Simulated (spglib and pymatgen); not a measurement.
**Cs2KMoF6: one structure**

A powder of Cs2KMoF6 is cubic.

Simulated powder pattern, Mo Kα, λ = 0.71073 Å (kinematic, ideal powder, no thermal factors, no anomalous dispersion; the 18 strongest lines at most, above 1 %, up to 2θ = 45°):

```tsv
2θ (°)	I/Imax (%)
7.50	9.5
8.66	4.6
12.26	100
15.03	17
17.37	40
19.44	3.7
21.31	45
22.62	2.8
24.66	27
27.62	24
29.00	6.0
30.32	9.0
32.81	27
35.15	4.1
37.36	13
39.46	11
41.47	6.7
43.41	7.4
```

**Question.** What lattice and cell parameters give these lines?

**Answer.** With 1/d² = (h² + k² + l²)/a², the values of sin²θ stand in the ratios 3 : 4 : 8 : 12 : 16 : 20 : 24 : 27 : 32 : 40 : 44 : 48 : 56 : 64 : 72 : 80 : 88 : 96. Centring F, a = 9.4147 Å, b = 9.4147 Å, c = 9.4147 Å, α = 90.00°, β = 90.00°, γ = 90.00°. Lines: 7.50° (111), 8.66° (200), 12.26° (220), 15.03° (222), 17.37° (400), 19.44° (420), 21.31° (422), 22.62° (511)+(333), 24.66° (440), 27.62° (620), 29.00° (622), 30.32° (444), 32.81° (642), 35.15° (800), 37.36° (822)+(660), 39.46° (840), 41.47° (664), 43.41° (844). The structure behind the pattern has space group Fm-3m (No. 225); the lines alone need not fix it.

The structure is the DFT-relaxed one (GGA, GGA+U or r2SCAN) of Materials Project entry mp-557133. Analysis: spglib and pymatgen, 0.01 Å.
